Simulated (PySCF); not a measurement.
A structure optimised at B3LYP-D3(BJ)/def2-SVP, used in a PySCF frequency run:

```
C
H 1 1.1011
H 1 1.1055 2 106.77
C 1 1.4964 2 110.03 3 -117.21
C 4 1.3463 1 126.32 2 -4.36
H 5 1.0938 4 120.67 1 -179.35
H 4 1.0965 5 117.14 6 -0.55
C 5 1.4311 6 116.08 4 179.93
N 8 1.1618 6 152.30 5 -179.82
C 1 1.5354 2 110.30 3 118.27
H 10 1.1006 1 110.69 2 -59.10
H 10 1.1011 11 108.03 1 -121.69
H 10 1.1022 11 107.78 12 -116.23
```
Charge 0, spin multiplicity 1.

Task: Write its SMILES and formula.

Result: CC/C=C\C#N, C5H7N

Task: What are its rotational constants (standard atomic weights)?

Result: 7.5043, 1.9942, 1.7021 GHz
